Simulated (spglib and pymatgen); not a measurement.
Ca2MnAs2H4O10 in P2₁/c

Space group P2₁/c (No. 14); a = 5.955 Å, b = 13.167 Å, c = 5.792 Å, α = 90.00°, β = 108.13°, γ = 90.00°

```tsv
atom	site	symmetry	x	y	z
Ca	4e	1	0.4313	0.3800	0.2584
Mn	2a	-1	0.0000	0.0000	0.0000
H	4e	1	0.1061	0.2896	0.4986
H	4e	1	0.3162	0.1559	0.1949
As	4e	1	0.2239	0.6221	0.0712
O	4e	1	0.1963	0.1431	0.0317
O	4e	1	0.7527	0.4619	0.1513
O	4e	1	0.7117	0.0543	0.1583
O	4e	1	0.0502	0.3252	0.0021
O	4e	1	0.5498	0.2066	0.4174
```

Question: Expand the sites to the full conventional cell.

Answer: 38 atoms, in fractional coordinates:

```json
[
 {"atom": "Ca", "x": "0.4313", "y": "0.1200", "z": "0.7584"},
 {"atom": "Ca", "x": "0.4313", "y": "0.3800", "z": "0.2584"},
 {"atom": "Ca", "x": "0.5687", "y": "0.6200", "z": "0.7416"},
 {"atom": "Ca", "x": "0.5687", "y": "0.8800", "z": "0.2416"},
 {"atom": "Mn", "x": "0.0000", "y": "0.0000", "z": "0.0000"},
 {"atom": "Mn", "x": "0.0000", "y": "0.5000", "z": "0.5000"},
 {"atom": "H", "x": "0.1061", "y": "0.2104", "z": "0.9986"},
 {"atom": "H", "x": "0.1061", "y": "0.2896", "z": "0.4986"},
 {"atom": "H", "x": "0.8939", "y": "0.7104", "z": "0.5014"},
 {"atom": "H", "x": "0.8939", "y": "0.7896", "z": "0.0014"},
 {"atom": "H", "x": "0.3162", "y": "0.1559", "z": "0.1949"},
 {"atom": "H", "x": "0.3162", "y": "0.3441", "z": "0.6949"},
 {"atom": "H", "x": "0.6838", "y": "0.6559", "z": "0.3051"},
 {"atom": "H", "x": "0.6838", "y": "0.8441", "z": "0.8051"},
 {"atom": "As", "x": "0.2239", "y": "0.6221", "z": "0.0712"},
 {"atom": "As", "x": "0.2239", "y": "0.8779", "z": "0.5712"},
 {"atom": "As", "x": "0.7761", "y": "0.1221", "z": "0.4288"},
 {"atom": "As", "x": "0.7761", "y": "0.3779", "z": "0.9288"},
 {"atom": "O", "x": "0.1963", "y": "0.1431", "z": "0.0317"},
 {"atom": "O", "x": "0.1963", "y": "0.3569", "z": "0.5317"},
 {"atom": "O", "x": "0.8037", "y": "0.6431", "z": "0.4683"},
 {"atom": "O", "x": "0.8037", "y": "0.8569", "z": "0.9683"},
 {"atom": "O", "x": "0.2473", "y": "0.5381", "z": "0.8487"},
 {"atom": "O", "x": "0.2473", "y": "0.9619", "z": "0.3487"},
 {"atom": "O", "x": "0.7527", "y": "0.0381", "z": "0.6513"},
 {"atom": "O", "x": "0.7527", "y": "0.4619", "z": "0.1513"},
 {"atom": "O", "x": "0.2883", "y": "0.5543", "z": "0.3417"},
 {"atom": "O", "x": "0.2883", "y": "0.9457", "z": "0.8417"},
 {"atom": "O", "x": "0.7117", "y": "0.0543", "z": "0.1583"},
 {"atom": "O", "x": "0.7117", "y": "0.4457", "z": "0.6583"},
 {"atom": "O", "x": "0.0502", "y": "0.1748", "z": "0.5021"},
 {"atom": "O", "x": "0.0502", "y": "0.3252", "z": "0.0021"},
 {"atom": "O", "x": "0.9498", "y": "0.6748", "z": "0.9979"},
 {"atom": "O", "x": "0.9498", "y": "0.8252", "z": "0.4979"},
 {"atom": "O", "x": "0.4502", "y": "0.7066", "z": "0.0826"},
 {"atom": "O", "x": "0.4502", "y": "0.7934", "z": "0.5826"},
 {"atom": "O", "x": "0.5498", "y": "0.2066", "z": "0.4174"},
 {"atom": "O", "x": "0.5498", "y": "0.2934", "z": "0.9174"}
]
```

Coordinates from mp-23716 of the Materials Project (computed, not measured). Worked out with spglib and pymatgen to 0.01 Å.
